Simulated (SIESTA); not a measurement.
SIESTA run on a (100) slab of PbS (cut from a parent of space group no. 225; 4 atoms in the cell): self-consistent single point.

Method: GGA PBEsol, numerical atomic orbitals DZP, PseudoDojo PBEsol standard norm-conserving potentials (rewritten from UPF to PSML) (SIESTA).

```xyz
4
Lattice="4.1792 0.0000 0.0000 -4.1792 4.1792 0.0000 0.0000 0.0000 16.9552" Properties=species:S:1:pos:R:3 pbc="T T T"
Pb     0.0000     0.0000     9.9552
Pb    -2.0896     2.0896     7.0000
S      0.0000     0.0000     7.0000
S     -2.0896     2.0896     9.9552
```

Reference input (self-consistent single point, DFT, GGA PBEsol, numerical atomic orbitals DZP, PseudoDojo PBEsol standard norm-conserving potentials (rewritten from UPF to PSML)): XC.functional = GGA; XC.authors = PBEsol; potentials = PseudoDojo PBEsol standard; PAO.BasisSize = DZP; PAO.EnergyShift = 0.01 Ry; MeshCutoff = 400 Ry; kgrid.MonkhorstPack = 8 8 1; OccupationFunction = FD; ElectronicTemperature = 20 meV; MaxSCFIterations = 150; SCF.Mixer.Method = Pulay; SCF.Mixer.Weight = 0.2. This run's input differs from it in these lines:

```diff
@@ -30,4 +30,4 @@
 %block kgrid.MonkhorstPack
-    8   0   0  0.0
-    0   8   0  0.0
+    5   0   0  0.0
+    0   5   0  0.0
     0   0   1  0.0
```

Output, abridged:

```
        iscf     Eharris(eV)        E_KS(eV)     FreeEng(eV)     dDmax    Ef(eV) dHmax(eV)
   scf:    1    -4400.372891    -4394.636736    -4394.636736  0.594246 -3.565371  4.103654
   scf:    2    -4396.601617    -4395.741268    -4395.741268  0.030934 -3.172546  2.534789
   scf:    3    -4396.216406    -4396.092427    -4396.092427  0.041845 -2.993356  0.759232
   scf:    4    -4396.118297    -4396.115038    -4396.115038  0.027384 -3.502557  0.289554
   scf:    5    -4396.124507    -4396.121646    -4396.121646  0.005408 -3.510009  0.046969
   scf:    6    -4396.120738    -4396.121301    -4396.121301  0.003276 -3.507617  0.080840
   scf:    7    -4396.121696    -4396.121778    -4396.121778  0.002008 -3.511047  0.023635
   scf:    8    -4396.121826    -4396.121805    -4396.121805  0.000237 -3.515364  0.010698
   scf:    9    -4396.121825    -4396.121820    -4396.121820  0.000290 -3.511093  0.000568
   scf:   10    -4396.121820    -4396.121820    -4396.121820  0.000027 -3.510982  0.000178
SCF Convergence by DM+H criterion
max |DM_out - DM_in|         :     0.0000271418
max |H_out - H_in|      (eV) :     0.0001779074
SCF cycle converged after 10 iterations

Using DM_out to compute the final energy and forces

siesta: E_KS(eV) =            -4396.1218

siesta: E_KS - E_eggbox =     -4396.1218

siesta: Atomic forces (eV/Ang):
     1    0.000000    0.000000   -0.769793
     2    0.000000   -0.000000    0.769793
     3   -0.000000    0.000000    0.665087
     4    0.000000   -0.000000   -0.665087
   Tot    0.000000    0.000000   -0.000000
   Max    0.769793
   Res    0.415316    sqrt( Sum f_i^2 / 3N )
   Max    0.769793    constrained

Stress tensor Voigt[x,y,z,yz,xz,xy] (kbar):        9.26        9.25       22.93       -0.00        0.00        0.02
(Free)E + p*V (eV/cell)    -4398.6749
   [... lines left out ...]
siesta: FreeEng =     -4396.121820
siesta: Cell volume =        296.136319 Ang**3
siesta:         -13.81269078         -6.16556250  kBar
   [... lines left out ...]

mulliken: Qtot =       40.000

Mulliken Atomic Populations:
Atom #   charge [q] valence [e]  Species
     1     0.037671   13.962329  Pb
     2     0.037671   13.962329  Pb
     3    -0.037671    6.037671  S
     4    -0.037671    6.037671  S
 Total    -0.000000

siesta: Electric dipole (a.u.)  =    0.000000   -0.000000    0.000000
siesta: Electric dipole (Debye) =    0.000000   -0.000000    0.000000
```

The run converged in 10 iterations. Against the reference run the free energy drops by 1.4 meV/atom, the largest force hardly changes (0.775 to 0.770 eV/Å) and the gap on the mesh goes from 1.525 to 1.637 eV.

The starting cell has typed, rounded lattice constants, without a prior relaxation at this level. The slab is cut from that crystal, and its faces are unrelaxed. Its lattice was rescaled by up to half a per cent. Spin-orbit coupling is off. Spin polarisation is off, though cut faces can carry moments; a gap of a slab can lie between surface states. Values carry the incompleteness of an atom-centred basis. Another mesh or the band path of this cell gives a smaller gap, so this value is not converged in the mesh.

Cost on one core of a shared machine: roughly 50 s.
